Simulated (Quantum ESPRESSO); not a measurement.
## ZnS1-xSex: energy of mixing

What does it cost to mix the two end members?

Calculated with Quantum ESPRESSO 7.5, PBEsol, GBRV 1.5 ultrasoft potentials, cutoff 680 eV, Fermi–Dirac smearing 0.02 eV, k-mesh 4×4×4, no spin polarisation, no spin-orbit coupling.

The series also meant to hold 0.75 (share of Se on the S sites); those runs didn't finish, missed their thresholds or give no value for this table.

Each composition is one ordered cell of the zinc blende structure with 8 sites to fill (x is the share of Se on the S sites), chosen so that its near-neighbour pairs are as close to random as the cell allows, with cell and atoms relaxed. The cell at x = 0.125: a = 7.6197 Å, b = 7.6197 Å, c = 7.6197 Å, α = 60.00°, β = 60.00°, γ = 60.00°.

```csv
atom,x,y,z
Se,0.3750,0.3750,0.3750
Zn,0.9998,0.9998,0.9998
Zn,0.9998,0.9998,0.5006
Zn,0.9998,0.5006,0.9998
Zn,0.9892,0.5036,0.5036
Zn,0.5006,0.9998,0.9998
Zn,0.5036,0.9892,0.5036
Zn,0.5036,0.5036,0.9892
Zn,0.5036,0.5036,0.5036
S,0.3745,0.3745,0.8755
S,0.3745,0.8755,0.3745
S,0.3745,0.8755,0.8755
S,0.8755,0.3745,0.3745
S,0.8755,0.3745,0.8755
S,0.8755,0.8755,0.3745
S,0.8750,0.8750,0.8750
```

```
    x   formula  space group  mixing energy for each mixed site (meV)
    0       ZnS        F-43m                                      0.0
0.125   Zn8SeS7        F-43m                                     10.4
0.375  Zn8Se3S5          R3m                                     22.7
  0.5    Zn2SeS         Ima2                                     22.3
0.625  Zn8Se5S3          R3m                                     22.1
0.875   Zn8Se7S        F-43m                                      9.4
    1      ZnSe        F-43m                                      0.0
```

**Question.** Fit the trend and give the value at x = 0.25, a row left out above.

The law is y = (1 − x) y0 + x y1 − b x(1 − x). With w = x(1 − x) and δ the distance of each inner row from the straight line, b = −Σδw/Σw².

| x | w | δ |
| --- | --- | --- |
| 0.125 | 0.1094 | 10.4 |
| 0.375 | 0.2344 | 22.7 |
| 0.5 | 0.2500 | 22.3 |
| 0.625 | 0.2344 | 22.1 |
| 0.875 | 0.1094 | 9.4 |

Σδw = 18.24 and Σw² = 0.1963, so b = −93 meV. At x = 0.25 the law gives 17.4 meV. The run itself gives 18.0 meV, so the estimate misses by 0.6 meV; the fitted rows themselves lie up to 0.9 meV off the law.

The interaction parameter of a regular solution is Ω = −b = 93 meV for each mixed site. It is positive, and Ω/2k_B = 539 K is the top of the miscibility gap in that model, a rough figure that leaves out vibrations, ordering and substrate strain.

One small ordered cell stands for each composition, so a random alloy may differ.

Wall times in the study that this comes from, which may hold more runs than are used here (Quantum ESPRESSO's pw.x, PBEsol, 16 atoms, k-mesh 4×4×4, cutoff 680.3 eV), on shared hosts:

| run | formula | hardware | wall time |
| --- | --- | --- | --- |
| cell relaxation, bands at fixed density and linear response | ZnS | 8 MPI ranks of Arm Neoverse V1 | 42 min |
| cell relaxation, bands at fixed density and linear response | Zn8SeS7 | 8 MPI ranks of Arm Neoverse V2 | 44 min |
| cell relaxation and bands at fixed density | Zn4SeS3 | 8 MPI ranks of Arm Neoverse V1 | 39 min |
| cell relaxation, bands at fixed density and linear response | Zn8Se3S5 | 8 MPI ranks of Arm Neoverse V1 | 1.9 h |
| cell relaxation and bands at fixed density | Zn2SeS | 4 MPI ranks of Arm Neoverse V2 | 64 min |
| cell relaxation, bands at fixed density and linear response | Zn8Se5S3 | 8 MPI ranks of Arm Neoverse V2 | 88 min |
| cell relaxation, bands at fixed density and linear response | Zn8Se7S | 8 MPI ranks of Arm Neoverse V1 | 68 min |
| cell relaxation, bands at fixed density and linear response | ZnSe | 8 MPI ranks of Arm Neoverse V2 | 43 min |

[Logs are printed without paths, hosts, clocks, repeated set-up lines and the standing remarks that a program may print on its own settings, such as how far it seeks lower states.]
